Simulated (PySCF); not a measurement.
Gas-phase reaction: AlOH + H2 + O2 = Al(OH)3

Computed with PySCF (xtb for GFN2) and rigid-rotor harmonic-oscillator thermochemistry at 1 bar. † marks an energy on the PBE0/def2-TZVP geometry and frequencies; other levels use their own. MP2 freezes the core. Open shells (unrestricted): O2 (multiplicity 3); the rest are closed-shell singlets. GFN2 has no spin-polarisation term. Al(OH)3: computed as isolated molecules; such fragments, hydroxides, amides, oligomers or adducts are transient or little studied in the gas. MP2 isn't extrapolated to the basis-set limit.

GFN2-xTB gives ΔH°(298 K) = -1084 kJ.

### Question
What do MP2/def2-SVP†, r2SCAN/def2-TZVP†, PBE0/def2-QZVP† give?

### Answer
MP2/def2-SVP†: -767 kJ; r2SCAN/def2-TZVP†: -767 kJ; PBE0/def2-QZVP†: -768 kJ. For scale, ΔH°(298 K) is -1084 kJ at this level, -772 kJ at ωB97M-V/def2-TZVP†, and runs from -1084 to -689 kJ over the 18 levels computed († marks an energy on the PBE0/def2-TZVP geometry).
